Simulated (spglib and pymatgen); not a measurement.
**YMn2SiGe structure problem**

An unreduced description of a crystal follows.

```
CELL_PARAMETERS angstrom
     -1.95348     1.95348     5.32570
      0.00000     0.00000    10.65140
      0.00000     3.90696     0.00000
ATOMIC_POSITIONS crystal
  Ge 0.85480 0.83909 0.63929
  Mn 0.85480 0.47658 0.13929
  Mn 0.85480 0.97658 0.13929
  Si 0.85480 0.60021 0.63929
  Y  0.85480 0.22016 0.63929
```

Q: Find the space group, the conventional cell and the occupied Wyckoff positions.

A: Tetragonal, point group 4mm, Pearson symbol tI10; the primitive cell holds 5 atoms. Sites, in one of the equivalent choices of origin:

Space group I4mm (No. 107); a = b = 3.9070 Å, c = 10.6514 Å, α = β = γ = 90.00°

```json
[
 {"atom": "Y", "site": "2a", "symmetry": "4mm", "x": "0.0000", "y": "0.0000", "z": "0.9976"},
 {"atom": "Mn", "site": "4b", "symmetry": "2mm.", "x": "0.0000", "y": "0.5000", "z": "0.2541"},
 {"atom": "Si", "site": "2a", "symmetry": "4mm", "x": "0.0000", "y": "0.0000", "z": "0.3777"},
 {"atom": "Ge", "site": "2a", "symmetry": "4mm", "x": "0.0000", "y": "0.0000", "z": "0.6166"}
]
```

The structure is the DFT-relaxed one (GGA, GGA+U or r2SCAN) of Materials Project entry mp-1216092. (spglib and pymatgen; tolerance 0.01 Å.)
